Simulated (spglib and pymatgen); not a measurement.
```cif
data_Ni16Pr4Sn8
_chemical_formula_sum 'Pr4 Ni16 Sn8'
_space_group_name_H-M_alt 'I4/mcm'
_space_group_IT_number 140
_space_group_name_Hall '-I 4 2c'
_cell_length_a 7.69783
_cell_length_b 7.69783
_cell_length_c 7.86432
_cell_angle_alpha 90.000
_cell_angle_beta 90.000
_cell_angle_gamma 90.000
loop_
_atom_site_label
_atom_site_type_symbol
_atom_site_symmetry_multiplicity
_atom_site_Wyckoff_symbol
_atom_site_fract_x
_atom_site_fract_y
_atom_site_fract_z
_atom_site_occupancy
Pr1 Pr 4 a 0.00000 0.00000 0.25000 1
Ni1 Ni 16 l 0.13683 0.36317 0.16326 1
Sn1 Sn 8 h 0.33938 0.16062 0.00000 1
```

What layers does a cut along (100) meet, and what is the surface unit cell?

Surface mesh 7.698 Å × 7.864 Å, angle 90.0°, area 60.54 Å². The stacking repeats (up to a lateral shift) every 3.849 Å. Layers (atoms within 0.1 Å grouped), per mesh:

```
layer  height (Å)  atoms  gap to next (Å)
-----  ----------  -----  ---------------
1            0.00    Sn2             0.18
2            0.18    Ni4             1.05
3            1.24    Pr2             1.05
4            2.29    Ni4             0.18
5            2.47    Sn2             1.38
```

The structure is the DFT-relaxed one (GGA, GGA+U or r2SCAN) of Materials Project entry mp-1104946. By spglib and pymatgen, symprec 0.01 Å.
